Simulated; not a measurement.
## Worked example: self-consistent single point of InP (R3m, 2 atoms in the cell) in the unnamed code

Method: LDA (PW92), PAW files made with PBE (plane waves; the unnamed code).

This input was run:

Input for the unnamed code:
```yaml
# InP
crystal:
  lattice:
    - [0.000000, 2.926195, 2.926195]
    - [2.926195, 0.000000, 2.926195]
    - [2.926195, 2.926195, 0.000000]
  atoms:
    - { symbol: In, position: [0.004933, 0.004933, 0.004933] }
    - { symbol: P, position: [0.250000, 0.250000, 0.250000] }
basis:
  ecutwfc: 420.0 eV
kpoints:
  mp_grid: { grid: [7, 7, 7] }
hamiltonian:
  xc: lda
  pseudopotentials: { paw: { folder: ./paw }, kind: paw }
scf:
  occupations: { method: fermi_dirac, width: 0.02 eV }
output:
  forces: true
  eigenvalues: true
  stress: true
```

Log, with long lists cut:

```
WARN dft: RAYON_NUM_THREADS=1 ignored (pool sized by the plan → 1); use --threads N
Pseudopotentials: kind: paw
Pseudopotential: In, paw, valence charge 13
Pseudopotential: P, paw, valence charge 5
Crystal: 2 atoms, lattice volume = 50.112 Å³
Basis set: ecut = 420 eV, 941 PW (Γ)
Bands: 13, of which v1, the nominal top of the filled ones, is band 9 counted from 1 (8 counted from 0)
Symmetry: 6 space group operations
Space group: R3m (ITA 160), of the structure as read, at distance tolerance 3.7e-5 Å
k-points: 44 of 343 (time reversal used)
PAW frozen core: In, regenerated for the run's functional, and the local potential with it
PAW frozen core: P, regenerated for the run's functional, and the local potential with it
Initial density: superposition of atomic densities (chi_scale 0.1, normalization cell, long waves kept (reshape's long-wave potential 0.00 eV rms))
Initial wavefunctions: pseudopotential atomic-orbital guess
Eigensolver: davidson
Functional: x = slater, c = lda
SCF iter   1: F=—  HF=-6183.841791 eV  |F-HF|=—  |Δ(HF+E_count)|=         —  Δρ=3.25e-2  dr2=7.86e-1  ethr=3.10e-3  ⟨swp⟩=6.4  Hψ=3967  notcnv=0
all-band conjugate gradients solve this SCF's bands
preconditioner: auto → none
SCF iter   2: F=—  HF=-6183.609202 eV  |F-HF|=—  |Δ(HF+E_count)|=   2.33e-1  Δρ=1.52e-2  dr2=9.19e-2  ethr=3.10e-3  ⟨swp⟩=3.4  Hψ=1465  notcnv=0
SCF iter   3: F=—  HF=-6183.588810 eV  |F-HF|=—  |Δ(HF+E_count)|=   2.04e-2  Δρ=5.79e-3  dr2=1.23e-2  ethr=5.11e-4  ⟨swp⟩=2.4  Hψ=955  notcnv=0
SCF iter   4: F=—  HF=-6183.586182 eV  |F-HF|=—  |Δ(HF+E_count)|=   2.63e-3  Δρ=7.07e-4  dr2=1.19e-4  ethr=6.86e-5  ⟨swp⟩=3.1  Hψ=1135  notcnv=0
SCF iter   5: F=—  HF=-6183.586154 eV  |F-HF|=—  |Δ(HF+E_count)|=   2.79e-5  Δρ=1.41e-4  dr2=5.71e-6  ethr=6.58e-7  ⟨swp⟩=2.0  Hψ=966  notcnv=0
SCF iter   6: F=—  HF=-6183.586150 eV  |F-HF|=—  |Δ(HF+E_count)|=   3.76e-6  Δρ=1.86e-5  dr2=1.39e-7  ethr=3.17e-8  ⟨swp⟩=2.8  Hψ=992  notcnv=0
SCF iter   7: F=-6183.586150 eV  HF=-6183.586150 eV  |F-HF|=1.89e-9  |Δ(HF+E_count)|=   1.10e-8  Δρ=1.79e-6  dr2=2.41e-9  ethr=5.56e-10  ⟨swp⟩=7.0  Hψ=2870  notcnv=0
SCF 1 converged in 7 iterations: F = -6183.586150 eV  dr2 = 2.41e-9
SCF converged after 7 iterations
Free energy (F): -6183.586150 eV
Harris-Foulkes:  -6183.586150 eV  (|F-HF|=1.89e-9)
Internal energy: -6183.586150 eV  (E = F + TS)
E sigma→0 (E₀):  -6183.586150 eV
Entropy (-TS):   -0.000000 eV (-0.000 meV/atom)
Fermi energy:    7.119618 eV
--- Per-component energies (eV) ---
  E_band       = -55.620283
  E_kinetic    = 288.720742
  E_local      = -1333.259473  (includes V_loc(G=0)·N_el)
  E_nonlocal   = 363.907347
  E_hartree    = 532.175990
  E_xc         = -213.929780
  E_vxc        = -151.510844  (∫ρ·V_xc dr)
  E_paw        = -4599.202528  (= ΣΔE_a)
  E_vpaw       = -287.830568  (= ΣTr[D̂ρ^β])
  E_aug_tail   = 0.000082  (compensation charges beyond the density's cutoff)
  E_ewald      = -1222.400417
  E_core_change = 0.401886  (= ΣΔE_core)
  E_smearing   = -0.000000  (= −TS)
  E_closure    = -0.000000  (closes the sum)
  Σ components = -6183.586150   (vs F -6183.586150, Δ=0.00e0)
--- Forces (eV/Å), atoms counted from 1 ---
  atom   1  In    -0.25224972    -0.25224972    -0.25224972
  atom   2  P      0.25225288     0.25225288     0.25225288
  max |Σ_I F_I| component: 3.15e-6 eV/Å
--- Stress (GPa, compression-positive) ---
       -0.855487       0.779891       0.779891
        0.779891      -0.855487       0.779891
        0.779891       0.779891      -0.855487
  P = ⅓ Tr σ = -0.8555 GPa (-8.555 kbar)
  The stress holds the Pulay correction. Without it, at fixed plane waves, as pw.x and ABINIT print it: P = -0.8719 GPa
--- Band table (eV; the first three rows and the last of 44) ---
  k-point 0: bands = ["-7.3840", "-7.3549", "-7.3549", "-7.2059", "-7.2059", "-4.7530", "6.7174", "6.8885", "6.8885", "7.3369", "10.7552", "10.7552", "10.8695"]
  k-point 1: bands = ["-7.3919", "-7.3617", "-7.3463", "-7.2059", "-7.2052", "-4.5186", "4.9715", "6.4965", "6.6561", "8.3983", "11.0003", "11.0751", "11.2367"]
  k-point 2: bands = ["-7.4402", "-7.3459", "-7.3306", "-7.2026", "-7.1997", "-3.8811", "2.8266", "6.0608", "6.2410", "8.3644", "11.4252", "11.6725", "12.4142"]
  k-point 43: bands = ["-7.5005", "-7.3090", "-7.2983", "-7.2029", "-7.1965", "-2.8101", "0.9471", "4.7195", "5.6278", "9.2239", "11.1967", "12.1243", "13.8884"]
```

The run converged in 7 iterations.

The starting cell has typed, rounded lattice constants, without a prior relaxation at this level. Its lattice was rescaled by up to half a per cent. One atom was moved a little off its site on purpose. The unnamed code's pressure includes its estimate of the finite-basis (Pulay) stress.
